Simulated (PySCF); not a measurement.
Gas-phase reaction: SiCl2F2 + SiCl4 ⇌ 2 SiCl3 + F2

Method: PySCF energies plus ideal-gas RRHO corrections (1 bar). † marks an energy on the PBE0/def2-TZVP geometry and frequencies; other levels use their own. MP2 freezes the core. 6-31G* has spherical d functions here. Open shells (unrestricted): SiCl3 (multiplicity 2); the rest are closed-shell singlets. B3LYP is the form with VWN-RPA correlation. MP2 isn't extrapolated to the basis-set limit; its ΔH°(298 K) is 1130.0 kJ in def2-SVP and 1179.8 kJ in def2-TZVPP. The harmonic model lacks anharmonicity and excited electronic states, which grow with temperature; levels with a mode under 35 cm⁻¹ are left out.

ΔH° and ΔS° at 298 K: B3LYP/def2-TZVP† 1086 kJ, 187 J/K; HF/6-31G* 1093 kJ, 188 J/K; MP2/def2-TZVPP† 1180 kJ, 187 J/K; PBE0/def2-SVP† 1060 kJ, 187 J/K; r2SCAN/def2-TZVP† 1097 kJ, 187 J/K; ωB97M-V/def2-TZVP† 1145 kJ, 187 J/K.

Q: With the heat capacities included, give log10 K (1 bar) at 1000, 1200, 1400, 2000, 2500 K from B3LYP/def2-TZVP†, HF/6-31G*, MP2/def2-TZVPP†, PBE0/def2-SVP†, r2SCAN/def2-TZVP†, ωB97M-V/def2-TZVP†.

A: 
```json
[
 {"T (K)": "1000", "B3LYP/def2-TZVP†": "-47.1", "HF/6-31G*": "-47.4", "MP2/def2-TZVPP†": "-52.0", "PBE0/def2-SVP†": "-45.7", "r2SCAN/def2-TZVP†": "-47.7", "ωB97M-V/def2-TZVP†": "-50.2"},
 {"T (K)": "1200", "B3LYP/def2-TZVP†": "-37.7", "HF/6-31G*": "-37.9", "MP2/def2-TZVPP†": "-41.8", "PBE0/def2-SVP†": "-36.6", "r2SCAN/def2-TZVP†": "-38.2", "ωB97M-V/def2-TZVP†": "-40.3"},
 {"T (K)": "1400", "B3LYP/def2-TZVP†": "-31.0", "HF/6-31G*": "-31.2", "MP2/def2-TZVPP†": "-34.5", "PBE0/def2-SVP†": "-30.0", "r2SCAN/def2-TZVP†": "-31.4", "ωB97M-V/def2-TZVP†": "-33.2"},
 {"T (K)": "2000", "B3LYP/def2-TZVP†": "-19.0", "HF/6-31G*": "-19.1", "MP2/def2-TZVPP†": "-21.4", "PBE0/def2-SVP†": "-18.3", "r2SCAN/def2-TZVP†": "-19.3", "ωB97M-V/def2-TZVP†": "-20.5"},
 {"T (K)": "2500", "B3LYP/def2-TZVP†": "-13.4", "HF/6-31G*": "-13.5", "MP2/def2-TZVPP†": "-15.4", "PBE0/def2-SVP†": "-12.9", "r2SCAN/def2-TZVP†": "-13.7", "ωB97M-V/def2-TZVP†": "-14.7"}
]
```
